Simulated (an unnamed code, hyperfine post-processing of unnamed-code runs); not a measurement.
# K4Na2FeH3F12: working out a paramagnetic 23Na shift

A spin-polarised calculation (DFT, PBEsol+U, plane-wave PAW, default files (PAW set soft_2), collinear spin, scalar-relativistic; the unnamed code) with all Fe moments parallel (S = 2.5 each) puts a spin density ρ↑ − ρ↓ of 0.07677 e/Å³, counted along the moments, at one Na nucleus (4 Fe through links of 171° (4)). Take g = 2, spin-only moments and Θ = 0 K (a pure Curie law); γ/2π of 23Na is 11.2688 MHz/T.

**Task.** Find the contact field, the hyperfine constant and the contact shift at 330 K and 380 K, supposing that the crystal is a paramagnet with these local moments at both.

1. A spin density ρ_s carries a moment density μB ρ_s, and the contact field is B_c = (2μ₀/3) μB ρ_s. For 1 e/Å³ that is 7.769 T, so B_c = 0.5964 T.

2. With H = A S·I summed over the ions, A = γB_c/(2πS) = 11.2688 × 0.5964 / 2.5 = 2.69 MHz.

3. In a field B0 the paramagnet reaches only a fraction of saturation, M/M_sat = g μB (S + 1) B0 / [3 k_B (T − Θ)]. At 330 K this is 4.7495e-03 per tesla, or 4.46 % at 9.4 T.

4. The shift is that fraction of B_c over B0, so B0 drops out: δ = 0.5964 × 4.7495e-03 × 10⁶ = 2830 ppm at 330 K.

5. At 380 K it scales by (330 − Θ)/(380 − Θ) = 0.868, to 2460 ppm.

6. The sign says that the spin at the nucleus is parallel to the Fe moments, as where half-filled orbitals delocalise onto the site. Over this level and the 2 others of the session's ladder with the same moment and an open gap (any hybrids aside), the field runs from 0.596 to 0.698 T. Orbital and pseudocontact parts are not included.

Measured cost of this study's runs, whether or not they are used above (unnamed code, K4Na2FeH3F12, 22 atoms, k-mesh 4×4×3), all on 4 threads of Arm Neoverse V1, shared host:

| run | level | cutoff | wall time |
| --- | --- | --- | --- |
| relaxation of atoms and fields at the nuclei | PBEsol+U, spin-polarised | 420 eV | 4.3 min |
| SCF and fields at the nuclei | PBEsol+U, spin-polarised | 420 eV | 75 s |
| SCF and fields at the nuclei | r2SCAN, spin-polarised | 500 eV | 2.2 min |
| SCF and fields at the nuclei | PBEsol, spin-polarised | 420 eV | 63 s |

[Hosts, paths, dates, database ids (printed as entryN), source tags and the programs' standing remarks are cut or masked in the printed files.]
